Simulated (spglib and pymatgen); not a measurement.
```cif
data_Cr16Cu4In4Se32
_chemical_formula_sum 'Cr16 In4 Cu4 Se32'
_space_group_name_H-M_alt 'F-43m'
_space_group_IT_number 216
_space_group_name_Hall 'F -4 2 3'
_cell_length_a 10.63875
_cell_length_b 10.63875
_cell_length_c 10.63875
_cell_angle_alpha 90.000
_cell_angle_beta 90.000
_cell_angle_gamma 90.000
loop_
_atom_site_label
_atom_site_type_symbol
_atom_site_symmetry_multiplicity
_atom_site_Wyckoff_symbol
_atom_site_fract_x
_atom_site_fract_y
_atom_site_fract_z
_atom_site_occupancy
Cr1 Cr 16 e 0.37956 0.37956 0.37956 1
In1 In 4 a 0.00000 0.00000 0.00000 1
Cu1 Cu 4 d 0.75000 0.75000 0.75000 1
Se1 Se 16 e 0.61693 0.61693 0.61693 1
Se2 Se 16 e 0.13913 0.13913 0.13913 1
```

Q: Compute the powder pattern for Cu Kα radiation (λ = 1.54184 Å).

A: Simulated powder pattern, Cu Kα, λ = 1.54184 Å (kinematic, ideal powder, no thermal factors, no anomalous dispersion; the 30 strongest lines at most, above 1 %, up to 2θ = 90°):

```json
[
 {"2θ (°)": "14.42", "d (Å)": "6.142", "I/Imax (%)": "4.6", "hkl": "(111)"},
 {"2θ (°)": "16.67", "d (Å)": "5.319", "I/Imax (%)": "1.1", "hkl": "(200)"},
 {"2θ (°)": "23.65", "d (Å)": "3.761", "I/Imax (%)": "30", "hkl": "(220)"},
 {"2θ (°)": "27.81", "d (Å)": "3.208", "I/Imax (%)": "48", "hkl": "(311)"},
 {"2θ (°)": "29.08", "d (Å)": "3.071", "I/Imax (%)": "48", "hkl": "(222)"},
 {"2θ (°)": "33.70", "d (Å)": "2.660", "I/Imax (%)": "60", "hkl": "(400)"},
 {"2θ (°)": "36.83", "d (Å)": "2.441", "I/Imax (%)": "8.8", "hkl": "(331)"},
 {"2θ (°)": "37.82", "d (Å)": "2.379", "I/Imax (%)": "1.4", "hkl": "(420)"},
 {"2θ (°)": "41.59", "d (Å)": "2.172", "I/Imax (%)": "11", "hkl": "(422)"},
 {"2θ (°)": "44.24", "d (Å)": "2.047", "I/Imax (%)": "42", "hkl": "(511)+(333)"},
 {"2θ (°)": "48.40", "d (Å)": "1.881", "I/Imax (%)": "100", "hkl": "(440)"},
 {"2θ (°)": "54.55", "d (Å)": "1.682", "I/Imax (%)": "3.0", "hkl": "(620)"},
 {"2θ (°)": "56.74", "d (Å)": "1.622", "I/Imax (%)": "6.7", "hkl": "(533)"},
 {"2θ (°)": "57.46", "d (Å)": "1.604", "I/Imax (%)": "17", "hkl": "(622)"},
 {"2θ (°)": "60.27", "d (Å)": "1.536", "I/Imax (%)": "12", "hkl": "(444)"},
 {"2θ (°)": "62.33", "d (Å)": "1.490", "I/Imax (%)": "5.7", "hkl": "(551)+(711)"},
 {"2θ (°)": "65.68", "d (Å)": "1.422", "I/Imax (%)": "8.5", "hkl": "(642)"},
 {"2θ (°)": "67.64", "d (Å)": "1.385", "I/Imax (%)": "10", "hkl": "(553)+(731)"},
 {"2θ (°)": "70.86", "d (Å)": "1.330", "I/Imax (%)": "14", "hkl": "(800)"},
 {"2θ (°)": "72.76", "d (Å)": "1.300", "I/Imax (%)": "5.5", "hkl": "(733)"},
 {"2θ (°)": "75.89", "d (Å)": "1.254", "I/Imax (%)": "5.2", "hkl": "(822)+(660)"},
 {"2θ (°)": "77.74", "d (Å)": "1.228", "I/Imax (%)": "9.0", "hkl": "(555)+(751)"},
 {"2θ (°)": "78.35", "d (Å)": "1.220", "I/Imax (%)": "5.8", "hkl": "(662)"},
 {"2θ (°)": "80.80", "d (Å)": "1.189", "I/Imax (%)": "13", "hkl": "(840)"},
 {"2θ (°)": "82.63", "d (Å)": "1.168", "I/Imax (%)": "2.8", "hkl": "(911)+(753)"},
 {"2θ (°)": "87.46", "d (Å)": "1.115", "I/Imax (%)": "11", "hkl": "(931)"}
]
```

Coordinates from mp-20809 of the Materials Project (computed, not measured). Worked out with spglib and pymatgen to 0.01 Å.
